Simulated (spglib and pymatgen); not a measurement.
Space group Immm (No. 71); a = 3.806 Å, b = 7.663 Å, c = 10.165 Å, α = β = γ = 90.00°

| atom | site | symmetry | x | y | z |
|---|---|---|---|---|---|
| Rb | 4j | mm2 | 0.0000 | 0.5000 | 0.1940 |
| Pd | 2a | mmm | 0.0000 | 0.0000 | 0.0000 |
| Se | 4h | m2m | 0.5000 | 0.2128 | 0.0000 |

Task: Describe the stacking of atomic layers parallel to (100) and the surface mesh of an ideal cut.

Result: Surface mesh 7.663 Å × 10.165 Å, angle 90.0°, area 77.89 Å². The stacking repeats (up to a lateral shift) every 1.903 Å. Layers (atoms within 0.1 Å grouped), per mesh:

```csv
layer,height (Å),atoms,formal charge,gap to next (Å)
1,0.00,Pd Rb2 Se2,0,1.90
```

With formal charges Rb +1, Pd +2, Se -2: every layer is neutral, Tasker type I (non-polar).

Structure: Materials Project mp-1069771, relaxed with DFT. Analysis: spglib and pymatgen, 0.01 Å.
